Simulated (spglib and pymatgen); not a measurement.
Simulated powder pattern, Co Kα, λ = 1.79026 Å (kinematic, ideal powder, no thermal factors, no anomalous dispersion; the 14 strongest lines at most, above 1 %, up to 2θ = 90°):

| 2θ (°) | I/Imax (%) |
|---|---|
| 27.37 | 30 |
| 27.50 | 44 |
| 35.02 | 85 |
| 36.73 | 73 |
| 37.14 | 69 |
| 37.19 | 74 |
| 43.01 | 100 |
| 43.09 | 98 |
| 44.60 | 28 |
| 44.72 | 93 |
| 50.25 | 64 |
| 50.48 | 48 |
| 64.04 | 21 |
| 73.99 | 32 |

Question: To which candidate does the pattern belong?
A. MgSe, Fm-3m (No. 225), a = b = c = 5.4675 Å, α = β = γ = 90.00°
B. NdSe, Fm-3m (No. 225), a = b = c = 5.9739 Å, α = β = γ = 90.00°
C. NdSe2, P2₁/c (No. 14), a = 8.5233 Å, b = 4.1982 Å, c = 8.4332 Å, α = γ = 90.00°, β = 90.15°
D. BeSe, F-43m (No. 216), a = b = c = 5.1679 Å, α = β = γ = 90.00°

Answer: C, NdSe2, P2₁/c (No. 14), a = 8.5233 Å, b = 4.1982 Å, c = 8.4332 Å, α = γ = 90.00°, β = 90.15°

Other candidates: NdSe, DFT-relaxed, Materials Project mp-1453; BeSe, DFT-relaxed, Materials Project mp-1541; MgSe, DFT-relaxed, Materials Project mp-10760.

Coordinates from mp-570707 of the Materials Project (computed, not measured). (spglib and pymatgen; tolerance 0.01 Å.)
